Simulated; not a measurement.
A thermal frame of GaN (zinc blende; a metastable form), cell Ga32N32, with the crystal as the starting point [in the run: it stayed crystalline; mean temperature 314 K (target 300 K); density 6.08 g/cm³], from MD with PBEsol at 300 K. DFT level: PBEsol (plane waves, PAW).

plane-wave cutoff: 420 eV
k-points: Γ only
Fermi-Dirac width: 0.026 eV
spin: not polarised; no spin-orbit coupling

A check of the k-sampling: on the last frame of the same run a denser mesh moved the PBEsol forces by 0.014 eV/Å rms, the static pressure by 0.27 GPa and the free energy by -34 meV/atom.

```yaml
crystal:
  lattice:
    - [9.00998, 0.00000, 0.00000]
    - [0.00000, 9.00998, 0.00000]
    - [0.00000, 0.00000, 9.00998]
  atoms:
    - { symbol: Ga, position: [0.01035, 0.00814, 0.02856] }
    - { symbol: N, position: [0.13098, 0.12441, 0.40973] }
    - { symbol: Ga, position: [0.00035, 0.25676, 0.27990] }
    - { symbol: N, position: [0.12316, 0.37691, 0.14299] }
    - { symbol: Ga, position: [0.25182, 0.00470, 0.28015] }
    - { symbol: N, position: [0.37974, 0.14711, 0.15411] }
    - { symbol: Ga, position: [0.25364, 0.25466, 0.01622] }
    - { symbol: N, position: [0.37507, 0.38478, 0.40071] }
    - { symbol: Ga, position: [0.00253, 0.00188, 0.53248] }
    - { symbol: N, position: [0.14129, 0.12464, 0.89722] }
    - { symbol: Ga, position: [0.99448, 0.25453, 0.78020] }
    - { symbol: N, position: [0.12684, 0.38757, 0.64772] }
    - { symbol: Ga, position: [0.26452, 0.00704, 0.77122] }
    - { symbol: N, position: [0.38876, 0.13268, 0.64586] }
    - { symbol: Ga, position: [0.25771, 0.26834, 0.53345] }
    - { symbol: N, position: [0.37915, 0.38440, 0.90004] }
    - { symbol: Ga, position: [0.00261, 0.50940, 0.02313] }
    - { symbol: N, position: [0.13023, 0.63089, 0.40457] }
    - { symbol: Ga, position: [0.00754, 0.74688, 0.27652] }
    - { symbol: N, position: [0.12770, 0.87645, 0.15621] }
    - { symbol: Ga, position: [0.24656, 0.50400, 0.27309] }
    - { symbol: N, position: [0.38088, 0.62540, 0.15564] }
    - { symbol: Ga, position: [0.25314, 0.75338, 0.03092] }
    - { symbol: N, position: [0.38650, 0.87771, 0.40514] }
    - { symbol: Ga, position: [0.01334, 0.51747, 0.52690] }
    - { symbol: N, position: [0.13106, 0.62494, 0.91172] }
    - { symbol: Ga, position: [0.99955, 0.75324, 0.77942] }
    - { symbol: N, position: [0.13621, 0.87282, 0.64652] }
    - { symbol: Ga, position: [0.24556, 0.49755, 0.78178] }
    - { symbol: N, position: [0.38759, 0.63805, 0.66130] }
    - { symbol: Ga, position: [0.26121, 0.75341, 0.52309] }
    - { symbol: N, position: [0.38995, 0.89306, 0.90417] }
    - { symbol: Ga, position: [0.50514, 0.00969, 0.02907] }
    - { symbol: N, position: [0.63795, 0.13410, 0.40289] }
    - { symbol: Ga, position: [0.50955, 0.27024, 0.28651] }
    - { symbol: N, position: [0.63035, 0.39044, 0.15539] }
    - { symbol: Ga, position: [0.75936, 0.99684, 0.27680] }
    - { symbol: N, position: [0.88223, 0.12911, 0.15292] }
    - { symbol: Ga, position: [0.75075, 0.26046, 0.03284] }
    - { symbol: N, position: [0.88556, 0.39189, 0.40046] }
    - { symbol: Ga, position: [0.51203, 0.00807, 0.52468] }
    - { symbol: N, position: [0.62975, 0.13200, 0.90355] }
    - { symbol: Ga, position: [0.51258, 0.25665, 0.77983] }
    - { symbol: N, position: [0.64104, 0.37830, 0.65030] }
    - { symbol: Ga, position: [0.75694, 0.00125, 0.77196] }
    - { symbol: N, position: [0.87731, 0.12768, 0.65641] }
    - { symbol: Ga, position: [0.75925, 0.25722, 0.52734] }
    - { symbol: N, position: [0.87158, 0.38641, 0.90156] }
    - { symbol: Ga, position: [0.50673, 0.51816, 0.03262] }
    - { symbol: N, position: [0.63812, 0.63865, 0.39762] }
    - { symbol: Ga, position: [0.49983, 0.75690, 0.28138] }
    - { symbol: N, position: [0.62859, 0.87654, 0.14971] }
    - { symbol: Ga, position: [0.75950, 0.51922, 0.27198] }
    - { symbol: N, position: [0.88000, 0.63580, 0.13549] }
    - { symbol: Ga, position: [0.75274, 0.76053, 0.03010] }
    - { symbol: N, position: [0.88104, 0.88044, 0.39394] }
    - { symbol: Ga, position: [0.50713, 0.51974, 0.53039] }
    - { symbol: N, position: [0.63355, 0.63644, 0.90286] }
    - { symbol: Ga, position: [0.51372, 0.76582, 0.77856] }
    - { symbol: N, position: [0.63755, 0.88041, 0.64128] }
    - { symbol: Ga, position: [0.75943, 0.50694, 0.77546] }
    - { symbol: N, position: [0.88127, 0.63747, 0.64740] }
    - { symbol: Ga, position: [0.75929, 0.75438, 0.52342] }
    - { symbol: N, position: [0.87774, 0.88458, 0.90144] }
```

Forces from the machine-learned potential CHGNet 0.3.0 on some atoms (eV/Å):

```csv
atom,Fx Fy Fz
N4,0.095 0.181 0.511
N16,0.561 -0.061 0.032
N18,0.724 0.387 -0.808
Ga39,0.091 -0.359 -0.088
Ga41,-0.080 0.155 -0.220
N56,0.675 -0.663 0.843
```

Task: Give the DFT forces on the same atoms (eV/Å), the static pressure (no kinetic part), the Kohn-Sham gap at the supercell's Γ point.

Result: 
```csv
atom,Fx Fy Fz
N4,0.157 0.266 0.623
N16,0.754 -0.107 0.095
N18,0.966 0.428 -1.135
Ga39,0.149 -0.508 -0.172
Ga41,-0.127 0.187 -0.332
N56,0.809 -0.882 1.187
```
* **static pressure (no kinetic part)**: -0.11 GPa
* **Kohn-Sham gap at the supercell's Γ point**: 1.54 eV
